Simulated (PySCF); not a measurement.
Gas-phase reaction: 4 WF₅OH + O₂ = 4 WOF₄ + 2 H₂O + 2 F₂

Computed with PySCF and rigid-rotor harmonic-oscillator thermochemistry at 1 bar. † marks an energy on the PBE0/def2-TZVP geometry and frequencies; other levels use their own. CCSD(T) freezes the core. Open shells (unrestricted): O₂ (multiplicity 3); the rest are closed-shell singlets. B3LYP is the form with VWN-RPA correlation. W: scalar-relativistic def2 core potential, no spin-orbit coupling. WF₅OH: computed as isolated molecules; such fragments, hydroxides, amides, oligomers or adducts are transient or little studied in the gas. CCSD(T) isn't extrapolated to the basis-set limit. Warning, large T1 diagnostic: WF₅OH, WOF₄ (CCSD(T)/def2-SVP†).

```csv
level,"ΔH°(298 K), kJ"
B3LYP/def2-TZVP†,…
CCSD(T)/def2-SVP†,…
PBE/def2-SVP,853
PBE0/def2-QZVP†,773
PBE0/def2-TZVP,787
LDA/def2-TZVP†,…
```

**Question.** Fill in the missing entries.

**Answer.** 
- B3LYP/def2-TZVP†, ΔH°(298 K), kJ: 761
- CCSD(T)/def2-SVP†, ΔH°(298 K), kJ: 721
- LDA/def2-TZVP†, ΔH°(298 K), kJ: 948
